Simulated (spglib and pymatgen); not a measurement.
```yaml
crystal:
  lattice:
    - [-4.46689, 4.46689, 4.46689]
    - [4.46689, -4.46689, 4.46689]
    - [4.46689, 4.46689, -4.46689]
  atoms:
    - { symbol: Gd, position: [0.71036, 0.71036, 0.00000] }
    - { symbol: Gd, position: [0.28964, 0.28964, 0.00000] }
    - { symbol: Gd, position: [0.00000, 0.71036, 0.71036] }
    - { symbol: Gd, position: [0.00000, 0.28964, 0.28964] }
    - { symbol: Gd, position: [0.71036, 0.00000, 0.71036] }
    - { symbol: Gd, position: [0.28964, 0.00000, 0.28964] }
    - { symbol: Ga, position: [0.00000, 0.00000, 0.50000] }
    - { symbol: Ga, position: [0.00000, 0.50000, 0.00000] }
    - { symbol: Ga, position: [0.50000, 0.50000, 0.50000] }
    - { symbol: Ga, position: [0.50000, 0.00000, 0.00000] }
    - { symbol: Ni, position: [0.33861, 0.33861, 0.67722] }
    - { symbol: Ni, position: [0.66139, 0.66139, 0.32278] }
    - { symbol: Ni, position: [0.33861, 0.66139, 0.00000] }
    - { symbol: Ni, position: [0.66139, 0.33861, 0.00000] }
    - { symbol: Ni, position: [0.67722, 0.33861, 0.33861] }
    - { symbol: Ni, position: [0.32278, 0.66139, 0.66139] }
    - { symbol: Ni, position: [0.00000, 0.33861, 0.66139] }
    - { symbol: Ni, position: [0.00000, 0.66139, 0.33861] }
    - { symbol: Ni, position: [0.33861, 0.67722, 0.33861] }
    - { symbol: Ni, position: [0.66139, 0.32278, 0.66139] }
    - { symbol: Ni, position: [0.66139, 0.00000, 0.33861] }
    - { symbol: Ni, position: [0.33861, 0.00000, 0.66139] }
```

**Question.** Compute the reciprocal basis b1, b2, b3 (a_i·b_j = 2π δ_ij).

**Answer.** rows in 1/Å:
```
0.0000  0.7033  0.7033
0.7033  0.0000  0.7033
0.7033  0.7033  0.0000
```

Zone volume 0.6958 Å⁻³.

**Question.** Reduce the Γ-centred 7×7×7 Monkhorst–Pack mesh by symmetry and time reversal: how many points are left?

**Answer.** 20 of 343.

Coordinates from mp-1191116 of the Materials Project (computed, not measured). Worked out with spglib and pymatgen to 0.01 Å.
